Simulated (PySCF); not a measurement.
Al2(mu-Me)2(Br)4, C2H6Al2Br4, singlet (CAM-B3LYP/def2-SVP optimised geometry):

```
14

Al     0.545    -1.060     0.000
Al    -0.578     1.252     0.000
C     -0.175     0.019    -1.658
H      0.658    -0.515    -2.153
H     -0.080     1.004    -2.153
H     -1.115    -0.438    -1.995
Br     2.806    -1.060     0.000
Br    -0.553    -3.030     0.000
C     -0.174     0.019     1.658
H     -0.079     1.004     2.153
H      0.658    -0.515     2.153
H     -1.115    -0.437     1.995
Br     0.819     3.030     0.000
Br    -2.806     1.607     0.001
```

Method: CAM-B3LYP/def2-TZVP (PySCF).

What are the frontier orbital energies and the dipole moment?

HOMO-2 -10.01 eV, HOMO-1 -9.91 eV, HOMO -9.72 eV, LUMO 0.52 eV, LUMO+1 0.62 eV; dipole moment 0.38 D.

On the same geometry PBE/def2-TZVP (PySCF) gives HOMO-2 -7.39 eV, HOMO-1 -7.31 eV, HOMO -7.15 eV, LUMO -1.40 eV, LUMO+1 -1.22 eV; dipole moment 0.37 D.

Meta-Löwdin charges at CAM-B3LYP/def2-TZVP: Al1 0.80, Al2 0.80, C3 -0.69, H4 0.18, H5 0.18, H6 0.16, Br7 -0.32, Br8 -0.31, C9 -0.69, H10 0.18, H11 0.18, H12 0.16, Br13 -0.32, Br14 -0.31.
